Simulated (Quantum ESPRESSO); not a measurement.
**SrCuO3: parallel moments in the primitive cell**

Aim: the moments that SrCuO3 holds when they start parallel.

Program: Quantum ESPRESSO 7.5. Level of theory: RPBE with U = 6 eV on Cu d (ortho-atomic projectors); plane waves with GBRV 1.5 LDA potentials, no spin-orbit coupling. Results are calculated unless marked as measured.

### Step 1. Set-up

The structure is cubic, space group Pm-3m (No. 221). The conventional cell has a = 3.838 Å, b = 3.838 Å, c = 3.838 Å, α = 90.00°, β = 90.00°, γ = 90.00°. Sr has 12 O at 2.71 Å nearest. Nearest to Cu lie 6 O at 1.92 Å. Nearest to O lie 2 Cu at 1.92 Å and 4 Sr at 2.71 Å. Farther neighbours and most contacts between anions are not listed.

The cell comes from Materials Project 2023-11-01, a database of computed structures, and need not be the stable phase.

### Step 2. Run 1 (ferro +)

The signs are those of the starting moments on the seeded atoms, the atoms that are given a moment.

ASE passes magmoms on as starting_magnetization. pw.x reads values of 1 or more as Bohr magnetons; where all are smaller, it reads them as fractions of the valence charge.

pw.py reads:

```python
from ase import Atoms
from ase.calculators.espresso import Espresso, EspressoProfile

atoms = Atoms(['Sr', 'Cu', 'O', 'O', 'O'],
    cell=[[3.838401, 0.0, 0.0],
         [0.0, 3.838401, 0.0],
         [0.0, 0.0, 3.838401]],
    scaled_positions=[[0.5, 0.5, 0.5],
         [0.0, 0.0, 0.0],
         [0.5, 0.0, 0.0],
         [0.0, 0.5, 0.0],
         [0.0, 0.0, 0.5]],
    pbc=True,
    magmoms=[0.0, 1.0, 0.0, 0.0, 0.0])
input_data = {
    'control': {'calculation': 'scf', 'prefix': 'pwscf', 'outdir': './tmp', 'disk_io': 'nowf', 'tprnfor': True, 'tstress': True},
    'system': {'ecutwfc': 40.0, 'ecutrho': 280.0, 'nbnd': 33, 'input_dft': 'rpbe', 'occupations': 'smearing', 'smearing': 'fd', 'degauss': 0.00367493, 'nspin': 2},
    'electrons': {'conv_thr': 1e-08, 'electron_maxstep': 150, 'mixing_beta': 0.3},
}
atoms.calc = Espresso(
    profile=EspressoProfile(command='mpirun -n 2 pw.x -nk 2', pseudo_dir='pseudo'),
    pseudopotentials={'Cu': 'cu_lda_v1.2.uspp.F.UPF', 'O': 'o_lda_v1.2.uspp.F.UPF', 'Sr': 'sr_lda_v1.uspp.F.UPF'},
    input_data=input_data,
    kpts=(4, 4, 4),
    koffset=(0, 0, 0),
    additional_cards=['HUBBARD {ortho-atomic}', 'U Cu-3d 6.0000'])
energy = atoms.get_potential_energy(force_consistent=True)
print(f'free energy: {energy:.6f} eV')
print('site moments (muB):', atoms.get_magnetic_moments().round(3))
```

espresso.pwi reads:

```
&CONTROL
   calculation      = 'scf'
   tstress          = .true.
   tprnfor          = .true.
   outdir           = './tmp'
   prefix           = 'pwscf'
   disk_io          = 'nowf'
   pseudo_dir       = 'pseudo'
/
&SYSTEM
   nbnd             = 33
   ecutwfc          = 40.0
   ecutrho          = 280.0
   occupations      = 'smearing'
   degauss          = 0.00367493
   smearing         = 'fd'
   nspin            = 2
   input_dft        = 'rpbe'
   starting_magnetization(1) = 0.0
   starting_magnetization(2) = 1.0
   starting_magnetization(3) = 0.0
   ntyp             = 3
   nat              = 5
   ibrav            = 0
/
&ELECTRONS
   electron_maxstep = 150
   conv_thr         = 1e-08
   mixing_beta      = 0.3
/
&IONS
/
&CELL
/
&FCP
/
&RISM
/
ATOMIC_SPECIES
Sr  87.62 sr_lda_v1.uspp.F.UPF
Cu  63.546 cu_lda_v1.2.uspp.F.UPF
O  15.999 o_lda_v1.2.uspp.F.UPF

K_POINTS automatic
4 4 4  0 0 0

CELL_PARAMETERS angstrom
3.83840100000000 0.00000000000000 0.00000000000000
0.00000000000000 3.83840100000000 0.00000000000000
0.00000000000000 0.00000000000000 3.83840100000000

ATOMIC_POSITIONS angstrom
Sr  1.9192005000 1.9192005000 1.9192005000  
Cu  0.0000000000 0.0000000000 0.0000000000  
O  1.9192005000 0.0000000000 0.0000000000  
O  0.0000000000 1.9192005000 0.0000000000  
O  0.0000000000 0.0000000000 1.9192005000  

HUBBARD {ortho-atomic}
U Cu-3d 6.0000
```

Launch:

```
$ OMP_NUM_THREADS=1 python3 pw.py > pw.log
```

What it wrote:

```text
AssertionError: ((2, 0), 10)
(pw.x finished, but the reader of ASE stopped at the Hubbard occupations in its output; the numbers below come from pw.x itself.)

--- espresso.pwo ---
Program PWSCF v.7.5 starts

Warning: card &CELL ignored
Warning: card &FCP ignored
Warning: card &RISM ignored

     IMPORTANT: XC functional enforced from input :
     Exchange-correlation= RPBE
                           (   1   4  44   4   0   0   0)
     Any further DFT definition will be discarded
     Please, verify this is what you really want

     Message from routine setup:
     using ibrav=0 with symmetry is DISCOURAGED, use correct ibrav instead

     K-points division:     npool     =       2
     Subspace diagonalization in iterative solution of the eigenvalue problem:

     G-vector sticks info
     --------------------
     sticks:   dense  smooth     PW     G-vecs:    dense   smooth      PW
     Sum        1185     673    213                30215    13133    2301

     Using Slab Decomposition

     bravais-lattice index     =            0
     lattice parameter (alat)  =       7.2535  a.u.
     unit-cell volume          =     381.6345 (a.u.)^3
     number of atoms/cell      =            5
     number of atomic types    =            3
     number of electrons       =        47.00
     number of Kohn-Sham states=           33
     kinetic-energy cutoff     =      40.0000  Ry
     charge density cutoff     =     280.0000  Ry
     scf convergence threshold =      1.0E-08
     mixing beta               =       0.3000
     number of iterations used =            8  plain     mixing
     Exchange-correlation= RPBE
                           (   1   4  44   4   0   0   0)
     Hubbard projectors: ortho-atomic
     Hubbard parameters of DFT+U (Dudarev formulation) in eV:
     U(Cu-3d) =  6.0000

     Internal variables: lda_plus_u =T, lda_plus_u_kind = 0

     Internal variables: orbital_resolved =F, hub_pot_fix =F, apply_U = F

     celldm(1)=   7.253527  celldm(2)=   0.000000  celldm(3)=   0.000000
     celldm(4)=   0.000000  celldm(5)=   0.000000  celldm(6)=   0.000000

     crystal axes: (cart. coord. in units of alat)
               a(1) = (   1.000000   0.000000   0.000000 )
               a(2) = (   0.000000   1.000000   0.000000 )
               a(3) = (   0.000000   0.000000   1.000000 )

     reciprocal axes: (cart. coord. in units 2 pi/alat)
               b(1) = (  1.000000  0.000000  0.000000 )
               b(2) = (  0.000000  1.000000  0.000000 )
               b(3) = (  0.000000  0.000000  1.000000 )

     PseudoPot. # 1 for Sr read from file:
     sr_lda_v1.uspp.F.UPF
     Pseudo is Ultrasoft + core correction, Zval = 10.0
     Generated by new atomic code, or converted to UPF format
     Using radial grid of  883 points,  6 beta functions with:
                l(1) =   0
                l(2) =   0
                l(3) =   1
                l(4) =   1
                l(5) =   2
                l(6) =   2
     Q(r) pseudized with  6 coefficients,  rinner =    1.400   1.400   1.400
                                                       1.400   1.400

     PseudoPot. # 2 for Cu read from file:
     cu_lda_v1.2.uspp.F.UPF
     Pseudo is Ultrasoft + core correction, Zval = 19.0
     Generated by new atomic code, or converted to UPF format
     Using radial grid of  867 points,  6 beta functions with:
                l(1) =   0
                l(2) =   0
                l(3) =   1
                l(4) =   1
                l(5) =   2
                l(6) =   2
     Q(r) pseudized with  8 coefficients,  rinner =    1.150   1.150   1.150
                                                       1.150   1.150

     PseudoPot. # 3 for O  read from file:
     o_lda_v1.2.uspp.F.UPF
     Pseudo is Ultrasoft + core correction, Zval =  6.0
     Generated by new atomic code, or converted to UPF format
     Using radial grid of  737 points,  5 beta functions with:
                l(1) =   0
                l(2) =   0
                l(3) =   1
                l(4) =   1
                l(5) =   2
     Q(r) pseudized with  8 coefficients,  rinner =    0.900   0.900   0.900
                                                       0.900   0.900

     atomic species   valence    mass     pseudopotential
     Sr               10.00    87.62000     Sr( 1.00)
     Cu               19.00    63.54600     Cu( 1.00)
     O                 6.00    15.99900     O ( 1.00)

     Starting magnetic structure
     atomic species   magnetization
     Sr              0.000
     Cu              0.053
     O               0.000

     48 Sym. Ops., with inversion, found

   Cartesian axes

     site n.     atom                  positions (alat units)
         1        Sr     tau(   1) = (   0.5000000   0.5000000   0.5000000  )
         2        Cu     tau(   2) = (   0.0000000   0.0000000   0.0000000  )
         3        O      tau(   3) = (   0.5000000   0.0000000   0.0000000  )
         4        O      tau(   4) = (   0.0000000   0.5000000   0.0000000  )
         5        O      tau(   5) = (   0.0000000   0.0000000   0.5000000  )

     number of k points=    10  Fermi-Dirac smearing, width (Ry)=  0.0037
                       cart. coord. in units 2pi/alat
        k(    1) = (   0.0000000   0.0000000   0.0000000), wk =   0.0156250
        k(    2) = (   0.0000000   0.0000000   0.2500000), wk =   0.0937500
        k(    3) = (   0.0000000   0.0000000  -0.5000000), wk =   0.0468750
        k(    4) = (   0.0000000   0.2500000   0.2500000), wk =   0.1875000
        k(    5) = (   0.0000000   0.2500000  -0.5000000), wk =   0.1875000
        [... 5 further k-points ...]

     Dense  grid:    30215 G-vectors     FFT dimensions: (  40,  40,  40)

     Smooth grid:    13133 G-vectors     FFT dimensions: (  30,  30,  30)

     Check: negative core charge=   -0.000003
     Generating pointlists ...
     new r_m :   0.2917 (alat units)  2.1157 (a.u.) for type    1
     new r_m :   0.2063 (alat units)  1.4960 (a.u.) for type    2
     new r_m :   0.2063 (alat units)  1.4960 (a.u.) for type    3

     Initial potential from superposition of free atoms

     starting charge      45.9730, renormalised to      47.0000

     negative rho (up, down):  3.277E-02 3.277E-02

     STARTING HUBBARD OCCUPATIONS:

     =================== HUBBARD OCCUPATIONS ===================
     ------------------------ ATOM    2 ------------------------
     Tr[ns(  2)] (up, down, total) =   5.00000  3.00000  8.00000
     Atomic magnetic moment for atom   2 =   2.00000
     [... lines left out ...]
     Number of occupied Hubbard levels =    8.0000

     Atomic wfc used for Hubbard projectors are orthogonalized

     Starting wfcs are   38 randomized atomic wfcs

     Self-consistent Calculation

     iteration #  1     ecut=    40.00 Ry     beta= 0.30
     Davidson diagonalization with overlap
     ethr =  1.00E-02,  avg # of iterations =  3.1

     =================== HUBBARD OCCUPATIONS ===================
     ------------------------ ATOM    2 ------------------------
     Tr[ns(  2)] (up, down, total) =   4.76784  3.37430  8.14214
     Atomic magnetic moment for atom   2 =   1.39355
     [... lines left out ...]
     Number of occupied Hubbard levels =    8.1421

     negative rho (up, down):  3.266E-02 3.265E-02

     total energy              =    -571.26774149 Ry
     estimated scf accuracy    <       1.63766856 Ry

     total magnetization       =     1.76 Bohr mag/cell
     absolute magnetization    =     1.76 Bohr mag/cell

     iteration #  2     ecut=    40.00 Ry     beta= 0.30
     Davidson diagonalization with overlap
     ethr =  3.48E-03,  avg # of iterations =  2.0

     negative rho (up, down):  3.271E-02 3.269E-02

     total energy              =    -571.69421802 Ry
     estimated scf accuracy    <       1.80242075 Ry

     total magnetization       =     0.45 Bohr mag/cell
     absolute magnetization    =     0.47 Bohr mag/cell

     iteration #  3     ecut=    40.00 Ry     beta= 0.30
     Davidson diagonalization with overlap
     ethr =  3.48E-03,  avg # of iterations =  1.1

     negative rho (up, down):  3.290E-02 3.290E-02

     total energy              =    -571.80856063 Ry
     estimated scf accuracy    <       0.14780164 Ry

     total magnetization       =     0.22 Bohr mag/cell
     absolute magnetization    =     0.62 Bohr mag/cell

     [... further iterations left out ...]

     iteration # 13     ecut=    40.00 Ry     beta= 0.30
     Davidson diagonalization with overlap
     ethr =  1.89E-08,  avg # of iterations =  2.8

     negative rho (up, down):  3.356E-02 3.356E-02

     total energy              =    -571.84427063 Ry
     estimated scf accuracy    <       0.00002215 Ry

     total magnetization       =     0.00 Bohr mag/cell
     absolute magnetization    =     0.03 Bohr mag/cell

     iteration # 14     ecut=    40.00 Ry     beta= 0.30
     Davidson diagonalization with overlap
     ethr =  1.89E-08,  avg # of iterations =  1.9

     negative rho (up, down):  3.356E-02 3.356E-02

     total energy              =    -571.84429059 Ry
     estimated scf accuracy    <       0.00000034 Ry

     total magnetization       =    -0.00 Bohr mag/cell
     absolute magnetization    =     0.00 Bohr mag/cell

     iteration # 15     ecut=    40.00 Ry     beta= 0.30
     Davidson diagonalization with overlap
     ethr =  7.28E-10,  avg # of iterations =  2.4

     negative rho (up, down):  3.356E-02 3.356E-02

     total energy              =    -571.84429127 Ry
     estimated scf accuracy    <       0.00000006 Ry

     total magnetization       =    -0.00 Bohr mag/cell
     absolute magnetization    =     0.00 Bohr mag/cell

     iteration # 16     ecut=    40.00 Ry     beta= 0.30
     Davidson diagonalization with overlap
     ethr =  1.29E-10,  avg # of iterations =  2.0

     negative rho (up, down):  3.356E-02 3.356E-02

     Magnetic moment per site  (integrated on atomic sphere of radius R)
     atom   1 (R=0.292)  charge=  7.5556  magn=  0.0000
     atom   2 (R=0.206)  charge= 16.3430  magn=  0.0001
     atom   3 (R=0.206)  charge=  5.2349  magn= -0.0000
     atom   4 (R=0.206)  charge=  5.2349  magn= -0.0000
     atom   5 (R=0.206)  charge=  5.2349  magn= -0.0000

     End of self-consistent calculation

     =================== HUBBARD OCCUPATIONS ===================
     ------------------------ ATOM    2 ------------------------
     Tr[ns(  2)] (up, down, total) =   4.56220  4.56213  9.12433
     Atomic magnetic moment for atom   2 =   0.00007
     [... lines left out ...]
     Number of occupied Hubbard levels =    9.1243

     [... lines left out ...]
     the Fermi energy is     9.4923 ev

!    total energy              =    -571.84429132 Ry
     estimated scf accuracy    <          7.0E-09 Ry
     smearing contrib. (-TS)   =      -0.00071784 Ry
     internal energy E=F+TS    =    -571.84357348 Ry

     The total energy is F=E-TS. E is the sum of the following terms:
     one-electron contribution =    -399.44372974 Ry
     hartree contribution      =     226.93073961 Ry
     xc contribution           =     -79.59860680 Ry
     ewald contribution        =    -319.88688348 Ry
     Hubbard energy            =       0.15490693 Ry

     total magnetization       =    -0.00 Bohr mag/cell
     absolute magnetization    =     0.00 Bohr mag/cell

     convergence has been achieved in  16 iterations

     negative rho (up, down):  3.356E-02 3.356E-02

     Forces acting on atoms (cartesian axes, Ry/au):

     atom    1 type  1   force =     0.00000000    0.00000000    0.00000000
     atom    2 type  2   force =     0.00000000    0.00000000    0.00000000
     atom    3 type  3   force =     0.00000000    0.00000000    0.00000000
     atom    4 type  3   force =     0.00000000    0.00000000    0.00000000
     atom    5 type  3   force =     0.00000000    0.00000000    0.00000000

     Total force =     0.000000     Total SCF correction =     0.000000

     Computing stress (Cartesian axis) and pressure

     negative rho (up, down):  3.356E-02 3.356E-02
          total   stress  (Ry/bohr**3)                   (kbar)     P=      103.16
   0.00070129   0.00000000   0.00000000          103.16        0.00        0.00
   0.00000000   0.00070129   0.00000000            0.00      103.16        0.00
   0.00000000   0.00000000   0.00070129            0.00        0.00      103.16

=------------------------------------------------------------------------------=
   JOB DONE.
=------------------------------------------------------------------------------=
```

Run time: 25 s. Hardware: 2 MPI ranks of AMD EPYC 7R43, shared host; peak memory 0.35 GiB.

Spin moment in the atom's sphere by atom:

| atom | spin moment in the atom's sphere (μB) |
| --- | --- |
| Sr1 | 0.0000 |
| Cu2 | 0.0001 |
| O3 | 0.0000 |
| O4 | 0.0000 |
| O5 | 0.0000 |

Read from the output:

- smearing term TS: 0.009767 eV
- pressure: 10.32 GPa
- magnetization: 0 μB
- absolute magnetization: 0 μB
- final state: non-magnetic

(Part 1 of 2 ends here.)

[Logs and program files are shortened in this print: banners, set-up blocks, solver, clock and traceback lines can be left out without a mark of their own.]

[Logs are printed without paths, hosts, clocks, repeated set-up lines and the standing remarks that a program may print on its own settings, such as how far it seeks lower states.]

[Hosts, paths, dates, database ids (printed as entryN), source tags and the programs' standing remarks are cut or masked in the printed files.]

[Where a cell is said to come from a database of computed structures, the database is the Materials Project.]
